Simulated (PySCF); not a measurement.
Gas-phase reaction: F2 + C2H5F ⇌ CH3CHF2 + HF

Computed with PySCF and rigid-rotor harmonic-oscillator thermochemistry at 1 bar. † marks an energy on the PBE0/def2-TZVP geometry and frequencies; other levels use their own. MP2 and CCSD(T) freeze the core. 6-31G* has spherical d functions here. All species are closed-shell singlets. B3LYP is the form with VWN-RPA correlation. MP2 isn't extrapolated to the basis-set limit. CCSD(T) isn't extrapolated to the basis-set limit.

```csv
level,"ΔH°(298 K), kJ"
B3LYP/6-31G*,-440
BLYP/def2-TZVP†,-458
CCSD(T)/def2-TZVPP†,-502
HF/6-31G*,?
HF/def2-TZVP†,?
M06-2X/def2-TZVP†,?
MP2/def2-SVP†,?
PBE/def2-SVP,-457
PBE/def2-TZVP†,-468
PBE0/def2-QZVP†,-504
```

Q: Fill in the missing entries.

A: 
- HF/6-31G*, ΔH°(298 K), kJ: -509
- HF/def2-TZVP†, ΔH°(298 K), kJ: -542
- M06-2X/def2-TZVP†, ΔH°(298 K), kJ: -516
- MP2/def2-SVP†, ΔH°(298 K), kJ: -515
